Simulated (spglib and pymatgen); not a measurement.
An unreduced description of a crystal follows.

```
La(YS2)3
1.0
    3.66591    -4.01976   -10.78401
    7.45620     4.01976    10.78401
    0.00000    -4.01976     0.00000
La S Y
2 12 6
Direct
  0.42391   0.32411   0.41076
  0.13551   0.42551   0.30056
  0.44311   0.98131   0.04876
  0.64641   0.85271   0.21686
  0.83171   0.17801   0.35686
  0.31901   0.64351   0.83506
  0.43631   0.49441   0.06866
  0.60501   0.29261   0.69816
  0.95441   0.45701   0.01316
  0.11631   0.76831   0.66256
  0.12311   0.25521   0.64266
  0.24041   0.10611   0.87626
  0.72771   0.57161   0.35446
  0.91301   0.89691   0.49446
  0.70611   0.21341   0.01786
  0.95771   0.05421   0.10706
  0.16891   0.93081   0.27246
  0.39051   0.81881   0.43886
  0.85331   0.53621   0.69346
  0.60171   0.69541   0.60426
```

### Question
Reduce this cell to its standard setting and name the space group.

### Answer
Monoclinic, point group 2/m, Pearson symbol mP20; the primitive cell holds 20 atoms. Sites, in one of the equivalent choices of origin:

Space group P2₁/m (No. 11); a = 11.122 Å, b = 4.020 Å, c = 11.390 Å, α = 90.00°, β = 108.77°, γ = 90.00°

```
atom  site  symmetry       x       y       z
----  ----  --------  ------  ------  ------
La      2e         m  0.0507  0.7500  0.6949
Y       2e         m  0.5560  0.2500  0.1668
Y       2e         m  0.3206  0.2500  0.4986
Y       2e         m  0.1614  0.7500  0.0878
S       2e         m  0.5221  0.2500  0.3888
S       2e         m  0.0822  0.2500  0.9075
S       2e         m  0.3935  0.7500  0.0569
S       2e         m  0.2687  0.2500  0.7294
S       2e         m  0.1196  0.7500  0.4630
S       2e         m  0.1968  0.2500  0.2488
```

Coordinates from mp-1211293 of the Materials Project (computed, not measured). By spglib and pymatgen, symprec 0.01 Å.
